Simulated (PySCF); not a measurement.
**Computed properties of Cl2GeH, SMILES [Cl][GeH][Cl]**

Cl2GeH, SMILES [Cl][GeH][Cl] (connectivity only; charge and spin as stated), charge +1, multiplicity 1. Geometry: ωB97X-D3(BJ)/def2-TZVP. The multiplicity is an assumed one; other spin states were not compared. The isomer is the one that the SMILES or the coordinates give; other isomers of the formula were not compared. Other conformers were not sampled. All values are computed for the isolated molecule unless a solvent is named; none is compared with measurement here.

**Structure.** The optimised structure has C2v symmetry. All 6 harmonic modes at ωB97X-D3(BJ)/def2-TZVP (PySCF) are real, so it is a minimum. With heavy atoms numbered as in [Cl:1][GeH:2][Cl:3], the shortest bond between them is Cl1–Ge2 at 2.038 Å and the longest Ge2–Cl3 at 2.038 Å.

**Vibrations.** The strongest infrared lines (harmonic, unscaled, degenerate partners summed) lie at 561 cm⁻¹ (93 km/mol, Cl 58 %, Ge 42 %), 699 cm⁻¹ (39 km/mol, H 98 %), 503 cm⁻¹ (18 km/mol, Cl 79 %, Ge 21 %). The softest mode is at 159 cm⁻¹ and the zero-point energy is 6.7 kcal/mol.

**Electronic structure.** ωB97X/def2-TZVPD (PySCF) places the frontier levels at -18.02 and -7.00 eV, a gap of 11.02 eV and a mean polarisability of 47.9 bohr³.

**Excitations.** TDA-ωB97X/def2-SVPD (PySCF) has S1 at 5.41 eV (229 nm, f = 0.000, dark); the most intense of the 10 singlets computed lies at 6.88 eV (f = 0.07). T1 (TDA) is at 5.26 eV, 0.15 eV under S1. No vertical singlet excitation falls in the visible range (under 3.1 eV).

**NMR.** GIAO shifts at B3LYP/pcSseg-2 (PySCF) (non-relativistic, atoms alike by connectivity averaged): ¹H at 9.4 ppm against TMS. Without spin–orbit terms, shifts of atoms bonded to Cl or Br come out too high.
